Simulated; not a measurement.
The density of states at the Fermi level in a series of structures.

Cell A: TiAl3 (Cu3Au type, Pm-3m), 4 atoms in the cell; this is a cell whose start was taken from, or built on, an entry of a structure database, and that this text hasn't matched to a measured one; spin state with PBE: run without spin, k-point mesh 12×12×12 on the run's own vectors.
```yaml
crystal:
  lattice:
    - [3.98106, 0.00000, 0.00000]
    - [0.00000, 3.98106, 0.00000]
    - [0.00000, 0.00000, 3.98106]
  atoms:
    - { symbol: Ti, position: [0.00000, 0.00000, 0.00000] }
    - { symbol: Al, position: [0.50000, 0.50000, 0.00000] }
    - { symbol: Al, position: [0.00000, 0.50000, 0.50000] }
    - { symbol: Al, position: [0.50000, 0.00000, 0.50000] }
```

Cell B: TiAl3 (I4/mmm), 4 atoms in the cell; spin state with PBE: run without spin, k-point mesh 14×14×14 on the run's own vectors.
```xyz
4
Lattice="3.8486 0.0000 0.0000 0.0000 3.8486 0.0000 -1.9243 -1.9243 4.3062" Properties=species:S:1:pos:R:3 pbc="T T T"
Ti     0.0000     0.0000     0.0000
Al     1.9243     1.9243     0.0000
Al     1.9243     0.0000     2.1531
Al     0.0000     1.9243     2.1531
```

Plane-wave PAW calculations with the program, its default PAW set, cutoff 500 eV. The structures are at rest with PBE; other levels are single points on them. Neutral cells; Fermi-Dirac smearing of at most 0.10 eV in the solids, energies taken to zero width. The lattices are those relaxed with PBE, so at other levels the solids can be strained. A dispersion term ran beside these levels; it doesn't touch the electrons. Both spins, broadened by a Gaussian of 0.2 eV on the run's mesh.

### Question
Predict the density of states at the Fermi level (states/eV per atom) of each cell with r2SCAN.

### Answer
| system | r2SCAN |
|---|---|
| A | 0.53 |
| B | 0.42 |

With r2SCAN the value of A exceeds that of B by 0.11 states/eV per atom.
